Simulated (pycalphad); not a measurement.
Source of the numbers: pycalphad with the COST 507 light-alloy database (1999); pressure 1 atm. These are 1990s assessments: newer ones move some temperatures and phases. Phase fractions are per mole of atoms.

Q: Give the equilibrium state of Al-0.7217Fe (wt.%) at 610 K.

A: 
```
T = 610.00 K, P = 101325 Pa, N = 1 mol of atoms
G = -20834 J/mol, H = 7806 J/mol, S = 46.95 J/(mol K)  (SER reference)
chemical potentials (J/mol): Al -20458, Fe -128007
phase             fraction      x(Al)      x(Fe)
FCC_A1              0.9851     1.0000   1.48e-06
AL13FE4             0.0149     0.7644     0.2356
```

Q: Give the equilibrium state of Al-0.7217Fe (wt.%) at 930 K.

A: LIQUID, fraction 0.690, with 1.0 Fe wt.%; FCC_A1, fraction 0.310, with 0.02 Fe wt.%.

Database names, with the compositions (at.%) that they take in these runs: AL13FE4: Al 76 Fe 24. FCC_A1 is fcc.
